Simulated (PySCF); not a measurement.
F3Si, SMILES F[Si](F)F (connectivity only; charge and spin as stated), charge +1, multiplicity 1. Atoms are numbered in the order given.

```xyz
4

F      1.5248     0.0000     0.0000
Si     0.0000     0.0000     0.0000
F     -0.7624     1.3206     0.0000
F     -0.7624    -1.3206     0.0000
```
Charge +1, spin multiplicity 1.

Geometry optimised at TPSSh-D3(BJ)/def2-TZVP. The spin state was assumed, not searched. The isomer is the one that the SMILES or the coordinates give; other isomers of the formula were not compared.

Two levels are set side by side: PBE/pcSseg-2 (PySCF) and HF/pcSseg-2 (PySCF). GIAO shifts against CFCl3 (¹⁹F), TMS (²⁹Si) at the same level; non-relativistic, no solvent, atoms listed together averaged. Differences are taken from unrounded values.

```
quantity                        HF
--------------------------  ------
δ(¹⁹F) of F1, F3, F4 (ppm)  -117.1
δ(²⁹Si) of Si2 (ppm)         -90.6
```

Q: What does PBE give, and how far is it from HF? (An estimate is asked for; the answer gives what the named calculation found.)

A: 
```tsv
quantity	PBE	PBE minus HF
δ(¹⁹F) of F1, F3, F4 (ppm)	-166.6	-49.5
δ(²⁹Si) of Si2 (ppm)	-82.3	8.4
```

Rough cost on one machine, each run with all the roots and properties that it gave: HF against PBE within a factor of 2.
